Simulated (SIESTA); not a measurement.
SIESTA 5.4.2, DFT, PBE, numerical atomic orbitals DZP, PseudoDojo PBE standard norm-conserving (rewritten from UPF to PSML): SrTiO3, long cell, atoms displaced (from the phase in space group 221, mp-5229) (O12Ti4Sr4), 20 atoms. Basis and mesh were picked for this test and aren't claimed converged.

```
Property                                                 Value
----------------------------  --------------------------------
cell                          3.91, 3.91, 15.65 Å; 90, 90, 90°
distance to the nearest atom                    1.87 to 2.71 Å
task                                                       scf
k mesh                                                   4×4×1
PAO.BasisSize                                              DZP
PAO.EnergyShift                                        0.01 Ry
MeshCutoff                                              300 Ry
ElectronicTemperature                                    300 K
MaxSCFIterations                                           200
SCF.DM.Tolerance                                        0.0001
Diag.ParallelOverK                                        true
SolutionMethod                                diagon (default)
Diag.Algorithm                    Divide-and-Conquer (default)
SCF.H.Tolerance                             0.001 eV (default)
k-points                                                    11
basis orbitals                                             268
electrons                                                  160
real-space mesh                                      48×48×180
```

Settings of this run: SCF.Mixer.Method = Pulay, SCF.Mixer.Weight = 0.02, SCF.Mixer.History = 6, SCF.Mix = Hamiltonian, SCF.Mixer.Variant = stable; 2 ranks.

```
iteration   FreeEng (eV)     dDmax  dHmax (eV)
---------  -------------  --------  ----------
1          -15561.440680  1.328945   16.849004
2          -15566.216763  0.026895   16.056904
3          -15597.727754  0.589438   12.005255
4          -15606.431261  0.143528    4.015512
5          -15608.241114  0.041833    1.849291
6          -15608.572432  0.013233    1.619803
7          -15608.651942  0.039947    1.151352
8          -15608.877673  0.052501    0.856387
9          -15608.840621  0.007437    1.157706
10         -15608.871915  0.005245    0.760712
11         -15608.889922  0.009830    0.247178
12         -15608.893455  0.006746    0.154173
13         -15608.894057  0.001510    0.028143
14         -15608.894045  0.000533    0.027535
15         -15608.894016  0.000561    0.037327
16         -15608.894096  0.001099    0.020604
17         -15608.894104  0.000216    0.017905
18         -15608.894107  0.000163    0.016904
19         -15608.894125  0.000533    0.009302
20         -15608.894137  0.000436    0.002663
21         -15608.894138  0.000018    0.002554
22         -15608.894140  0.000330    0.000970
23         -15608.894140  0.000024    0.001289
24         -15608.894140  0.000007    0.001287
25         -15608.894140  0.000120    0.000245
26         -15608.894140  0.000008    0.000229
```

It converged after 26 SCF iterations.

**Question.** The cycle is slow. Which setting should be changed?

**Answer.** One answer among several that fit: SCF.Mixer.Weight = 0.25 (13 SCF iterations), all else kept. The other changes of this size gave: SCF.Mixer.Weight = 0.15 (15); SCF.Mixer.Weight = 0.5 (20); SCF.Mixer.Weight = 0.05 (21); SCF.Mixer.Weight = 0.01 (25). The first change moves the result by: energy equal as printed, forces (largest component) 0.060 meV/Å, pressure equal as printed. Counts are of single runs.
